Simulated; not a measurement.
Species: AlH2 (charge 0, doublet). SMILES: [AlH2]
Coordinates optimised at B3LYP-D3(BJ)/def2-TZVP:
```xyz
3

Al     0.0874     0.0163     0.0646
H     -0.3521    -1.4588    -0.3706
H     -0.7845     1.2463    -0.4697
```
Charge 0, spin multiplicity 2.

Quantity: atomisation energy (electronic, to ground-state atoms), in kcal/mol. Valence correlation only, unless marked. Open shells are spin-unrestricted. No spin-orbit coupling. Non-relativistic. FCI takes restricted orbitals. The coupled-cluster limit lacks core correlation, which all-electron functionals hold. Basis-set limits of correlation are two-point, X^-3; Hartree-Fock from the larger set (for Q and 5 zeta extrapolated as (X+1)exp(-9√X)).

```
level               program  atomisation energy (kcal/mol)
------------------  -------  -----------------------------
HF/aug-cc-pV(D+d)Z  unnamed                           98.4
```

### Question
What does CCSD(T)/CBS(cc-pV(Q+d)Z,cc-pV(5+d)Z) give?

### Answer
125.2 kcal/mol, so HF/aug-cc-pV(D+d)Z differs from it by -26.8 kcal/mol.
